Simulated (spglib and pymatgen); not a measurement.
Simulated powder pattern, Cu Kα, λ = 1.54184 Å (kinematic, ideal powder, no thermal factors, no anomalous dispersion; the 14 strongest lines at most, above 1 %, up to 2θ = 90°):

```json
[
 {"2θ (°)": "19.80", "I/Imax (%)": "53"},
 {"2θ (°)": "20.66", "I/Imax (%)": "36"},
 {"2θ (°)": "22.36", "I/Imax (%)": "38"},
 {"2θ (°)": "37.24", "I/Imax (%)": "32"},
 {"2θ (°)": "40.69", "I/Imax (%)": "74"},
 {"2θ (°)": "41.64", "I/Imax (%)": "100"},
 {"2θ (°)": "42.04", "I/Imax (%)": "34"},
 {"2θ (°)": "45.64", "I/Imax (%)": "56"},
 {"2θ (°)": "46.88", "I/Imax (%)": "18"},
 {"2θ (°)": "51.78", "I/Imax (%)": "35"},
 {"2θ (°)": "68.81", "I/Imax (%)": "26"},
 {"2θ (°)": "70.81", "I/Imax (%)": "18"},
 {"2θ (°)": "73.12", "I/Imax (%)": "25"},
 {"2θ (°)": "88.11", "I/Imax (%)": "26"}
]
```

**Question.** To which candidate does the pattern belong?
(A) ScOs2, P6₃/mmc (No. 194), a = b = 5.1768 Å, c = 8.5971 Å, α = β = 90.00°, γ = 120.00°
(B) ScAl3, Pm-3m (No. 221), a = b = c = 4.0878 Å, α = β = γ = 90.00°
(C) SiOs, P2₁3 (No. 198), a = b = c = 4.7660 Å, α = β = γ = 90.00°
(D) Sb2Os, Pnnm (No. 58), a = 5.9654 Å, b = 6.7235 Å, c = 3.2431 Å, α = β = γ = 90.00°

**Answer.** A, ScOs2, P6₃/mmc (No. 194), a = b = 5.1768 Å, c = 8.5971 Å, α = β = 90.00°, γ = 120.00°

Other candidates: SiOs, DFT-relaxed, Materials Project mp-2488; ScAl3, DFT-relaxed, Materials Project mp-2121; Sb2Os, DFT-relaxed, Materials Project mp-2695.

Structure: Materials Project mp-567612, relaxed with DFT. (spglib and pymatgen; tolerance 0.01 Å.)
